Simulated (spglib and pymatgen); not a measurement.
## NaYb3GeS7 structure problem

NaYb$_{3}$GeS$_{7}$: hexagonal, a = 9.8972 Å, b = 9.8972 Å, c = 6.0231 Å, α = 90.00°, β = 90.00°, γ = 120.00°.

Problem. Give the spacings of the planes (2 0 -1) and (3 2 -2) and the angle between them.

Solution. d(2 0 -1) = 3.492 Å, d(3 2 -2) = 1.646 Å, angle between normals 19.4°; both lie in the zone [214].

Problem. Give the spacings of the planes (323) and (210) and the angle between them.

Solution. d(323) = 1.405 Å, d(210) = 3.240 Å, angle between normals 44.6°; both lie in the zone [-3 6 -1].

Problem. Give the spacings of the planes (203) and (0 -1 1) and the angle between them.

Solution. d(203) = 1.818 Å, d(0 -1 1) = 4.928 Å, angle between normals 51.8°; both lie in the zone [3 -2 -2].

Coordinates from mp-1190483 of the Materials Project (computed, not measured). (spglib and pymatgen; tolerance 0.01 Å.)
